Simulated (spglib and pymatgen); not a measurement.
# Cs$_{3}$H(SeO$_{4}$)$_{2}$: a form to analyse

This cell was written in a non-standard basis with a shifted origin.

```
CELL_PARAMETERS angstrom
      8.72888     0.00000     0.00000
     -4.10508     6.50205    10.26560
     -8.72888    -6.50205     0.00000
ATOMIC_POSITIONS crystal
  Cs 0.33815 0.65732 0.56576
  Cs 0.35815 0.18252 0.59096
  Cs 0.14995 0.86802 0.77646
  Cs 0.16025 0.36822 0.77666
  Cs 0.54635 0.97182 0.38026
  Cs 0.53605 0.47162 0.38006
  H  0.87105 0.69472 0.10316
  H  0.82525 0.14512 0.05356
  O  0.79125 0.38032 0.28876
  O  0.38855 0.68592 0.30656
  O  0.80635 0.88632 0.29476
  O  0.31795 0.65752 0.85296
  O  0.77185 0.56692 0.97536
  O  0.92445 0.27292 0.18136
  O  0.73215 0.15392 0.27456
  O  0.75425 0.05592 0.96436
  O  0.30775 0.15392 0.85016
  O  0.90505 0.45952 0.86796
  O  0.37835 0.18232 0.30376
  O  0.94205 0.78392 0.19236
  O  0.96415 0.68592 0.88216
  O  0.95235 0.18232 0.87776
  O  0.88995 0.95352 0.86196
  O  0.74395 0.65752 0.27896
  Se 0.68485 0.74382 0.15226
  Se 0.01145 0.09602 0.00446
  Se 0.01115 0.59882 0.00726
  Se 0.68515 0.24102 0.14946
```

Question: Determine the space group and list the independent atoms.

Answer: Monoclinic, point group 2/m, Pearson symbol mP28; the primitive cell holds 28 atoms. Sites, in one of the equivalent choices of origin:

Space group P2₁/m (No. 11); a = 8.7289 Å, b = 6.5020 Å, c = 11.0560 Å, α = γ = 90.00°, β = 111.80°

```tsv
atom	site	symmetry	x	y	z
Cs	2e	m	0.0026	0.2500	0.7374
Cs	2e	m	0.3862	0.2500	0.5517
Cs	2e	m	0.3963	0.7500	0.0519
H	2e	m	0.0019	0.2500	0.2252
Se	2e	m	0.7659	0.2500	0.3211
Se	2e	m	0.2372	0.2500	0.1761
O	4f	1	0.6878	0.0378	0.2340
O	2e	m	0.0267	0.7500	0.6470
O	2e	m	0.7327	0.2500	0.4604
O	4f	1	0.3048	0.0370	0.2624
O	2e	m	0.0201	0.2500	0.1360
O	2e	m	0.2582	0.2500	0.0336
```

Structure: Materials Project mp-1181702, relaxed with DFT. Analysis: spglib and pymatgen, 0.01 Å.
